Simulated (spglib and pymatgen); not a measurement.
## Ba3Co(CN)3: one structure

An unreduced description of a crystal follows.

```yaml
crystal:
  lattice:
    - [-3.25673, -5.24647, 6.71132]
    - [-0.89037, -14.04155, 7.18071]
    - [2.21143, 10.20410, 2.85350]
  atoms:
    - { symbol: Ba, position: [0.22628, 0.52637, 0.21770] }
    - { symbol: Ba, position: [0.09136, 0.97446, 0.21770] }
    - { symbol: Ba, position: [0.30070, 0.21320, 0.21770] }
    - { symbol: Ba, position: [0.35261, 0.78298, 0.71770] }
    - { symbol: Ba, position: [0.27820, 0.09615, 0.71770] }
    - { symbol: Ba, position: [0.48754, 0.33490, 0.71770] }
    - { symbol: C, position: [0.68668, 0.60201, 0.21770] }
    - { symbol: C, position: [0.80020, 0.94658, 0.71770] }
    - { symbol: C, position: [0.15297, 0.74925, 0.21770] }
    - { symbol: C, position: [0.77869, 0.36277, 0.21770] }
    - { symbol: C, position: [0.89222, 0.70734, 0.71770] }
    - { symbol: C, position: [0.42593, 0.56011, 0.71770] }
    - { symbol: Co, position: [0.53945, 0.57134, 0.21770] }
    - { symbol: Co, position: [0.03945, 0.73801, 0.71770] }
    - { symbol: N, position: [0.69524, 0.43817, 0.71770] }
    - { symbol: N, position: [0.79571, 0.68191, 0.71770] }
    - { symbol: N, position: [0.95149, 0.21540, 0.21770] }
    - { symbol: N, position: [0.78319, 0.62744, 0.21770] }
    - { symbol: N, position: [0.62740, 0.09395, 0.71770] }
    - { symbol: N, position: [0.88366, 0.87119, 0.21770] }
```

**Question.** Determine the space group and list the independent atoms.

**Answer.** Hexagonal, point group 6/m, Pearson symbol hP20; the primitive cell holds 20 atoms. Sites, in one of the equivalent choices of origin:

Space group P6₃/m (No. 176); a = b = 9.1199 Å, c = 5.8295 Å, α = β = 90.00°, γ = 120.00°

```tsv
atom	site	symmetry	x	y	z
Ba	6h	m..	0.0698	0.3783	0.2500
Co	2d	-6..	0.6667	0.3333	0.2500
C	6h	m..	0.4581	0.3027	0.2500
N	6h	m..	0.3107	0.2772	0.2500
```

The structure is the DFT-relaxed one (GGA, GGA+U or r2SCAN) of Materials Project entry mp-861914. Worked out with spglib and pymatgen to 0.01 Å.
